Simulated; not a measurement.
Worked example: self-consistent single point of a (001) slab of Zn (cut from a parent of space group no. 194; 4 atoms in the cell) in the unnamed code.

Method: PBE (plane waves, PAW; the unnamed code).

The change in words: vacuum of 7 angstrom (first run: 14 Å). Reference geometry:
```
CELL_PARAMETERS angstrom
      2.67330     0.00000     0.00000
     -1.33665     2.31515     0.00000
      0.00000     0.00000    21.46212
ATOMIC_POSITIONS crystal
  Zn 0.66667 0.33333 0.44205
  Zn 0.33333 0.66667 0.32616
  Zn 0.66667 0.33333 0.67384
  Zn 0.33333 0.66667 0.55795
```

Reference input (self-consistent single point, DFT, PBE, plane waves, default PAW files): basis.ecutwfc = 30.9 Ry; kpoints.mp_grid.grid = 13 13 1; hamiltonian.xc = pbe; hamiltonian.pseudopotentials = {kind: paw} (the program's default PAW files); scf.occupations.method = gaussian; scf.occupations.width = 0.0073 Ry. This run's input differs from it in these lines:

Input for the unnamed code:
```diff
@@ -4,8 +4,8 @@
     - [-1.336650, 2.315146, 0.000000]
-    - [0.000000, 0.000000, 21.462115]
+    - [0.000000, 0.000000, 14.462120]
   atoms:
-    - { symbol: Zn, position_ang: [1.336651, 0.771715, 9.487414] }
-    - { symbol: Zn, position_ang: [-0.000001, 1.543431, 6.999998] }
-    - { symbol: Zn, position_ang: [1.336651, 0.771715, 14.462117] }
-    - { symbol: Zn, position_ang: [-0.000001, 1.543431, 11.974701] }
+    - { symbol: Zn, position_ang: [1.336651, 0.771715, 5.987419] }
+    - { symbol: Zn, position_ang: [-0.000001, 1.543431, 3.500007] }
+    - { symbol: Zn, position_ang: [1.336651, 0.771715, 10.962113] }
+    - { symbol: Zn, position_ang: [-0.000001, 1.543431, 8.474701] }
 basis:
```

Output (repeated stretches shortened):

```
SCF iter   1: F=—  HF=-13275.894023 eV  |F-HF|=—  |Δ(HF+E_count)|=         —  Δρ=2.64e-3  dr2=8.06e-2  ethr=1.77e-3  ⟨swp⟩=7.8  Hψ=2990  notcnv=0
all-band conjugate gradients solve this SCF's bands
preconditioner: auto → LDOS
SCF iter   2: F=—  HF=-13275.908930 eV  |F-HF|=—  |Δ(HF+E_count)|=   1.49e-2  Δρ=4.83e-3  dr2=1.69e-1  ethr=1.68e-4  ⟨swp⟩=2.0  Hψ=1330  notcnv=0  defer=14
   [... lines left out ...]
SCF iter   4: F=—  HF=-13275.883532 eV  |F-HF|=—  |Δ(HF+E_count)|=   6.25e-4  Δρ=5.36e-4  dr2=4.00e-4  ethr=1.05e-5  ⟨swp⟩=2.3  Hψ=1066  notcnv=0  defer=14
SCF iter   5: F=—  HF=-13275.883412 eV  |F-HF|=—  |Δ(HF+E_count)|=   1.20e-4  Δρ=1.10e-4  dr2=6.59e-6  ethr=8.34e-7  ⟨swp⟩=2.0  Hψ=1049  notcnv=0  defer=14
SCF iter   6: F=—  HF=-13275.883413 eV  |F-HF|=—  |Δ(HF+E_count)|=   2.14e-7  Δρ=4.56e-5  dr2=1.79e-6  ethr=1.37e-8  ⟨swp⟩=2.5  Hψ=1198  notcnv=0  defer=14
SCF iter   7: F=-13275.883413 eV  HF=-13275.883413 eV  |F-HF|=2.93e-8  |Δ(HF+E_count)|=   2.43e-7  Δρ=7.91e-6  dr2=9.48e-8  ethr=2.08e-10  ⟨swp⟩=8.1  Hψ=3755  notcnv=0
SCF 1 converged in 7 iterations: F = -13275.883413 eV  dr2 = 9.48e-8
Free energy (F): -13275.883413 eV
Internal energy: -13275.879158 eV  (E = F + TS)
E sigma→0 (E₀):  -13275.881285 eV
Entropy (-TS):   -0.004255 eV (-1.064 meV/atom)
Fermi energy:    6.071334 eV
--- Forces (eV/Å), atoms counted from 1 ---
  atom   1  Zn     0.00000000    -0.00000000     0.16815373
  atom   2  Zn     0.00000000     0.00000000    -0.01288372
  atom   3  Zn     0.00000000    -0.00000000     0.01288372
  atom   4  Zn     0.00000000     0.00000000    -0.16815373
--- Stress (GPa, compression-positive) ---
       -2.669366       0.000000       0.000000
       -0.000000      -2.669366      -0.000000
        0.000000      -0.000000      -0.749632
  P = ⅓ Tr σ = -2.0295 GPa (-20.295 kbar)
  The stress holds the Pulay correction. Without it, at fixed plane waves, as pw.x and ABINIT print it: P = -2.0977 GPa
```

The run converged in 7 iterations. Against the reference run the free energy drops by 1.7 meV/atom and the largest force hardly changes (0.169 to 0.168 eV/Å).

The starting cell has typed, rounded lattice constants, without a prior relaxation at this level. The slab is cut from that crystal, and its faces are unrelaxed. Its lattice was rescaled by up to half a per cent.
